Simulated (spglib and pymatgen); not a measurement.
Simulated powder pattern, Cu Kα, λ = 1.54184 Å (kinematic, ideal powder, no thermal factors, no anomalous dispersion; the 14 strongest lines at most, above 1 %, up to 2θ = 90°):

| 2θ (°) | I/Imax (%) |
|---|---|
| 25.18 | 25 |
| 30.96 | 49 |
| 31.00 | 27 |
| 36.59 | 50 |
| 37.24 | 33 |
| 40.69 | 64 |
| 40.98 | 43 |
| 41.39 | 72 |
| 41.51 | 93 |
| 41.71 | 100 |
| 41.94 | 91 |
| 43.94 | 44 |
| 44.23 | 32 |
| 49.12 | 29 |

Problem. To which candidate does the pattern belong?
A. Tb3Si2Ni, Pnma (No. 62), a = 11.3332 Å, b = 4.1406 Å, c = 11.2479 Å, α = β = γ = 90.00°
B. Tb2Si4Mo3, P2₁/c (No. 14), a = 6.8566 Å, b = 6.9199 Å, c = 6.7484 Å, α = γ = 90.00°, β = 108.87°
C. TbSi3Ni8, C2/c (No. 15), a = 6.3076 Å, b = 13.6153 Å, c = 7.4830 Å, α = γ = 90.00°, β = 113.69°
D. Tb6NiBr10, P-1 (No. 2), a = 7.2855 Å, b = 9.0912 Å, c = 9.1145 Å, α = 108.41°, β = 97.13°, γ = 105.78°

Solution. C, TbSi3Ni8, C2/c (No. 15), a = 6.3076 Å, b = 13.6153 Å, c = 7.4830 Å, α = γ = 90.00°, β = 113.69°

Other candidates: Tb2Si4Mo3, DFT-relaxed, Materials Project mp-1190079; Tb6NiBr10, DFT-relaxed, Materials Project mp-1189005; Tb3Si2Ni, DFT-relaxed, Materials Project mp-1190904.

Structure: Materials Project mp-1190542, relaxed with DFT. (spglib and pymatgen; tolerance 0.01 Å.)
